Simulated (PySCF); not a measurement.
Gas-phase reaction: 2 SnCl3 + 4 SnHCl = SnH4 + 5 SnCl2

Energies from PySCF, thermal terms from the rigid-rotor harmonic-oscillator model, ideal gas at 1 bar. † marks an energy on the PBE0/def2-TZVP geometry and frequencies; other levels use their own. Open shells (unrestricted): SnCl3 (multiplicity 2); the rest are closed-shell singlets. B3LYP is the form with VWN-RPA correlation. Sn: scalar-relativistic def2 core potential, no spin-orbit coupling. SnCl3, SnHCl: computed as isolated molecules; such fragments, hydroxides, amides, oligomers or adducts are transient or little studied in the gas.

| level | ΔH°(298 K), kJ |
|---|---|
| B3LYP/def2-TZVP† | -446 |
| HF/def2-TZVP† | -367 |
| M06-2X/def2-TZVP† | -396 |
| PBE/def2-SVP | ___ |
| PBE/def2-TZVP† | ___ |
| PBE0/def2-SVP† | ___ |
| r2SCAN/def2-TZVP† | ___ |
| LDA/def2-TZVP† | -467 |
| ωB97M-V/def2-TZVP† | -440 |
| ωB97X-V/def2-TZVP† | -443 |

Task: Complete the blanks.

Result: 
- PBE/def2-SVP, ΔH°(298 K), kJ: -437
- PBE/def2-TZVP†, ΔH°(298 K), kJ: -444
- PBE0/def2-SVP†, ΔH°(298 K), kJ: -436
- r2SCAN/def2-TZVP†, ΔH°(298 K), kJ: -436
